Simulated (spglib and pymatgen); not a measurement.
An unreduced description of a crystal follows.

```xyz
8
Lattice="2.3833 -1.3760 8.6046 2.3833 -4.1280 0.0000 0.0000 5.5041 4.3023" Properties=species:S:1:pos:R:3 pbc="T T T"
F      1.1114     3.0260     4.3398
F      1.7512     1.6500     6.4909
F      1.9832    -0.9681     6.4909
F      1.7512    -0.8341     2.1886
F      3.2627    -3.7201     4.3398
F      3.4947    -0.8341     8.6421
Ni     2.6229    -2.3441     5.4153
Ni     2.6229     0.4080     7.5665
```

Problem. Reduce this cell to its standard setting and name the space group.

Solution. Trigonal, point group -3m, Pearson symbol hR8; the primitive cell holds 8 atoms. Sites, in one of the equivalent choices of origin:

Space group R-3c, hexagonal axes (No. 167); a = b = 4.7667 Å, c = 12.9069 Å, α = β = 90.00°, γ = 120.00°

```tsv
atom	site	symmetry	x	y	z
Ni	6b	-3.	0.0000	0.0000	0.0000
F	18e	.2	0.3658	0.3658	0.2500
```

Structure: Materials Project mp-561428, relaxed with DFT. (spglib and pymatgen; tolerance 0.01 Å.)
